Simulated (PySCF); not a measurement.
Gas-phase reaction: 4 HPO₃ + P₄ ⇌ 4 HPO₂ + 4 PO

Computed with PySCF and rigid-rotor harmonic-oscillator thermochemistry at 1 bar. † marks an energy on the PBE0/def2-TZVP geometry and frequencies; other levels use their own. CCSD(T) freezes the core. 6-31G* has spherical d functions here. Open shells (unrestricted): PO (multiplicity 2, electronic degeneracy 4); the rest are closed-shell singlets. Spin-orbit splitting is ignored; it lowers the true energy and changes the entropy of PO. B3LYP is the form with VWN-RPA correlation. HPO₃, HPO₂: computed as isolated molecules; such fragments, hydroxides, amides, oligomers or adducts are transient or little studied in the gas. CCSD(T) isn't extrapolated to the basis-set limit; its ΔH°(298 K) is 557.1 kJ in def2-SVP and 747.3 kJ in def2-TZVPP. The harmonic model lacks anharmonicity and excited electronic states, which grow with temperature; levels with a mode under 35 cm⁻¹ are left out. Internal rotation in HPO₃, HPO₂ is treated as a harmonic vibration of one conformer, which makes the entropy rough.

```json
[
 {"level": "B3LYP/6-31G*", "ΔE electronic, kJ": "597", "ΔH°(298 K), kJ": "568", "ΔS°(298 K), J/K": "541", "ΔG°(2500 K), kJ": "-727"},
 {"level": "B3LYP/def2-TZVP†", "ΔE electronic, kJ": "689", "ΔH°(298 K), kJ": "658", "ΔS°(298 K), J/K": "547", "ΔG°(2500 K), kJ": "-656"},
 {"level": "BLYP/def2-TZVP†", "ΔE electronic, kJ": "603", "ΔH°(298 K), kJ": "573", "ΔS°(298 K), J/K": "547", "ΔG°(2500 K), kJ": "-742"},
 {"level": "CCSD(T)/def2-TZVPP†", "ΔE electronic, kJ": "778", "ΔH°(298 K), kJ": "747", "ΔS°(298 K), J/K": "547", "ΔG°(2500 K), kJ": "-567"},
 {"level": "HF/6-31G*", "ΔE electronic, kJ": "506", "ΔH°(298 K), kJ": "475", "ΔS°(298 K), J/K": "551", "ΔG°(2500 K), kJ": "-855"},
 {"level": "HF/def2-TZVP†", "ΔE electronic, kJ": "605", "ΔH°(298 K), kJ": "575", "ΔS°(298 K), J/K": "547", "ΔG°(2500 K), kJ": "-740"},
 {"level": "PBE/def2-SVP", "ΔE electronic, kJ": "744", "ΔH°(298 K), kJ": "716", "ΔS°(298 K), J/K": "540", "ΔG°(2500 K), kJ": "-575"},
 {"level": "PBE0/def2-SVP†", "ΔE electronic, kJ": "801", "ΔH°(298 K), kJ": "770", "ΔS°(298 K), J/K": "547", "ΔG°(2500 K), kJ": "-544"},
 {"level": "r2SCAN/def2-TZVP†", "ΔE electronic, kJ": "918", "ΔH°(298 K), kJ": "887", "ΔS°(298 K), J/K": "547", "ΔG°(2500 K), kJ": "-427"},
 {"level": "LDA/def2-TZVP†", "ΔE electronic, kJ": "1031", "ΔH°(298 K), kJ": "1000", "ΔS°(298 K), J/K": "547", "ΔG°(2500 K), kJ": "-314"},
 {"level": "ωB97X-V/def2-TZVP†", "ΔE electronic, kJ": "823", "ΔH°(298 K), kJ": "792", "ΔS°(298 K), J/K": "547", "ΔG°(2500 K), kJ": "-522"}
]
```
ΔH° is lowest at HF/6-31G* and highest at LDA/def2-TZVP†. No reference value is set beside these.
